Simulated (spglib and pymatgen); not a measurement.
## Sm$_{2}$O$_{3}$: a form to analyse

Space group C2/m (No. 12); a = 14.219 Å, b = 3.618 Å, c = 8.860 Å, α = γ = 90.00°, β = 99.87°

```tsv
atom	site	symmetry	x	y	z
Sm	4i	m	0.0338	0.0000	0.8117
Sm	4i	m	0.1902	0.5000	0.1376
Sm	4i	m	0.3651	0.0000	0.5119
O	2b	2/m	0.0000	0.5000	0.0000
O	4i	m	0.4732	0.0000	0.3442
O	4i	m	0.2033	0.0000	0.6261
O	4i	m	0.3247	0.5000	0.0278
O	4i	m	0.1290	0.0000	0.2849
```

Q: With the formal charges Sm +3, O -2, give the electrostatic site potentials and the Ewald energy per formula unit.

A: Ewald energy -153.00 eV per Sm2O3 (-14762 kJ/mol). Potentials: Sm (4i at 0.034, 0.000, 0.812) -29.67 V, Sm (4i at 0.190, 0.500, 0.138) -30.17 V, Sm (4i at 0.365, 0.000, 0.512) -30.17 V, O (2b) 20.67 V, O (4i at 0.473, 0.000, 0.344) 21.44 V, O (4i at 0.203, 0.000, 0.626) 20.13 V, O (4i at 0.325, 0.500, 0.028) 21.59 V, O (4i at 0.129, 0.000, 0.285) 20.98 V (zero of potential: the cell average). This is the point-charge term alone, without repulsion, polarisation or covalency.

Coordinates from mp-1745 of the Materials Project (computed, not measured). Worked out with spglib and pymatgen to 0.01 Å.
